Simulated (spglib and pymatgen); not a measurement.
# Ho5Tl3 in P6₃/mcm

Space group P6₃/mcm (No. 193); a = 8.9175 Å, b = 8.9175 Å, c = 6.5991 Å, α = 90.00°, β = 90.00°, γ = 120.00°

```csv
atom,site,symmetry,x,y,z
Ho,4d,3.2,0.3333,0.6667,0.0000
Ho,6g,m2m,0.2365,0.2365,0.7500
Tl,6g,m2m,0.4023,0.4023,0.2500
```

Task: Decompose the zone-centre vibrations into irreducible representations and say which are IR or Raman active.

Result: Point group 6/mmm, 16 atoms in the primitive cell, 48 modes. Γ = 2A1g + 3A2g + B1g + 2B2g + 3E1g + 5E2g + 3A2u + 3B1u + 2B2u + 5E1u + 3E2u. Acoustic: A2u + E1u. IR active: 2A2u + 4E1u. Raman active: 2A1g + 3E1g + 5E2g. Silent: 3A2g + B1g + 2B2g + 3B1u + 2B2u + 3E2u. (Labels as in phonopy's character tables, standard setting.)

Coordinates from mp-1181055 of the Materials Project (computed, not measured). Analysis: spglib and pymatgen, 0.01 Å.
